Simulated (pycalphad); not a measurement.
Computed with pycalphad from the COST 507 light-alloy database (1999), at 1 atm. The data set is of 1999 and partly superseded. Amounts are mole fractions of atoms.

Q: Give the equilibrium state of Cu-18.32Cr (at.%) at 1330 K.

A: 
```
T = 1330.00 K, P = 101325 Pa, N = 1 mol of atoms
G = -67045 J/mol, H = 29449 J/mol, S = 72.55 J/(mol K)  (SER reference)
chemical potentials (J/mol): Cu -69333, Cr -56846
phase             fraction      x(Cu)      x(Cr)
FCC_A1              0.8227     0.9928     0.0072
BCC_A2              0.1773   1.12e-08     1.0000
```

Q: Give the equilibrium state of Cu-18.32Cr (at.%) at 1530 K.

A: 
```
T = 1530.00 K, P = 101325 Pa, N = 1 mol of atoms
G = -83622 J/mol, H = 48721 J/mol, S = 86.50 J/(mol K)  (SER reference)
chemical potentials (J/mol): Cu -86548, Cr -70573
phase             fraction      x(Cu)      x(Cr)
LIQUID              0.8557     0.9545     0.0455
BCC_A2              0.1443   1.06e-07     1.0000
```

FCC_A1 is fcc; BCC_A2 is bcc.
